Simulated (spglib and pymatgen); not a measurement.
**Ba2Na(NiO2)3: one structure**

Ba$_{2}$Na(NiO$_{2}$)$_{3}$: orthorhombic, a = 8.2344 Å, b = 11.4062 Å, c = 14.7532 Å, α = 90.00°, β = 90.00°, γ = 90.00°.

Problem. Give the spacings of the planes (1 -1 2) and (332) and the angle between them.

Solution. d(1 -1 2) = 4.950 Å, d(332) = 2.131 Å, angle between normals 65.3°; both lie in the zone [-4 2 3].

Problem. Give the spacings of the planes (3 1 -1) and (-1 3 3) and the angle between them.

Solution. d(3 1 -1) = 2.626 Å, d(-1 3 3) = 2.825 Å, angle between normals 105.0°; both lie in the zone [3 -4 5].

Problem. Give the spacings of the planes (102) and (3 -2 1) and the angle between them.

Solution. d(102) = 5.494 Å, d(3 -2 1) = 2.439 Å, angle between normals 44.3°; both lie in the zone [4 5 -2].

The structure is the DFT-relaxed one (GGA, GGA+U or r2SCAN) of Materials Project entry mp-19397. Worked out with spglib and pymatgen to 0.01 Å.
